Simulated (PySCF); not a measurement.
Gas-phase reaction: Zn(OH)₂ + 2 F + O₂ = ZnF₂ + 2 HO₂

Computed with PySCF and rigid-rotor harmonic-oscillator thermochemistry at 1 bar. † marks an energy on the PBE0/def2-TZVP geometry and frequencies; other levels use their own. 6-31G* has spherical d functions here. Open shells (unrestricted): F (multiplicity 2, electronic degeneracy 6), O₂ (multiplicity 3), HO₂ (multiplicity 2); the rest are closed-shell singlets. Spin-orbit splitting is ignored; it lowers the true energy and changes the entropy of F. B3LYP is the form with VWN-RPA correlation. Zn: all electrons, no relativistic terms. No R ln 2 is added for the mirror-image form of Zn(OH)₂. Zn(OH)₂: computed as isolated molecules; such fragments, hydroxides, amides, oligomers or adducts are transient or little studied in the gas. The harmonic model lacks anharmonicity and excited electronic states, which grow with temperature; levels with a mode under 35 cm⁻¹ are left out.

ΔH° and ΔS° at 298 K: B3LYP/def2-TZVP† -261 kJ, -101 J/K; HF/6-31G* -48 kJ, -102 J/K; HF/def2-TZVP† -47 kJ, -101 J/K; PBE/def2-SVP -319 kJ, -101 J/K.

Question: With the heat capacities included, give log10 K (1 bar) at 500, 600, 1200, 1400, 2500 K from B3LYP/def2-TZVP†, HF/6-31G*, HF/def2-TZVP†, PBE/def2-SVP.

Answer: 
```tsv
T (K)	B3LYP/def2-TZVP†	HF/6-31G*	HF/def2-TZVP†	PBE/def2-SVP
500	21.8	-0.4	-0.5	28.0
600	17.2	-1.4	-1.4	22.3
1200	5.5	-3.8	-3.8	8.1
1400	3.8	-4.2	-4.2	6.0
2500	-0.8	-5.4	-5.3	0.4
```
